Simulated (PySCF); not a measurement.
Gas-phase reaction: SiO(OH)₂ + 2 H → H₃SiOH + 2 O

Energies from PySCF, thermal terms from the rigid-rotor harmonic-oscillator model, ideal gas at 1 bar. † marks an energy on the PBE0/def2-TZVP geometry and frequencies; other levels use their own. MP2 and CCSD(T) freeze the core. 6-31G* has spherical d functions here. Open shells (unrestricted): H (multiplicity 2), O (multiplicity 3, electronic degeneracy 9); the rest are closed-shell singlets. Spin-orbit splitting is ignored; it lowers the true energy and changes the entropy of O. B3LYP is the form with VWN-RPA correlation. SiO(OH)₂, H₃SiOH: computed as isolated molecules; such fragments, hydroxides, amides, oligomers or adducts are transient or little studied in the gas. MP2 isn't extrapolated to the basis-set limit; its ΔH°(298 K) is 557.3 kJ in def2-SVP and 652.1 kJ in def2-TZVPP. CCSD(T) isn't extrapolated to the basis-set limit; its ΔH°(298 K) is 452.7 kJ in def2-SVP and 541.0 kJ in def2-TZVPP. The harmonic model lacks anharmonicity and excited electronic states, which grow with temperature; levels with a mode under 35 cm⁻¹ are left out. Internal rotation in SiO(OH)₂, H₃SiOH is treated as a harmonic vibration of one conformer, which makes the entropy rough.

| level | ΔE electronic, kJ | ΔH°(298 K), kJ | ΔS°(298 K), J/K | ΔG°(1000 K), kJ |
|---|---|---|---|---|
| B3LYP/6-31G* | 481 | 494 | 58 | 444 |
| BLYP/def2-TZVP† | 583 | 594 | 60 | 541 |
| CCSD(T)/def2-SVP† | 441 | 453 | 60 | 400 |
| M06-2X/def2-TZVP† | 580 | 592 | 60 | 539 |
| MP2/def2-SVP† | 546 | 557 | 60 | 505 |
| PBE/def2-SVP | 598 | 610 | 56 | 562 |
| PBE0/def2-TZVP | 553 | 564 | 60 | 512 |
| LDA/def2-TZVP† | 778 | 789 | 60 | 737 |
| ωB97X-V/def2-TZVP† | 551 | 562 | 60 | 510 |
ΔH° is lowest at CCSD(T)/def2-SVP† and highest at LDA/def2-TZVP†. No reference value is set beside these.
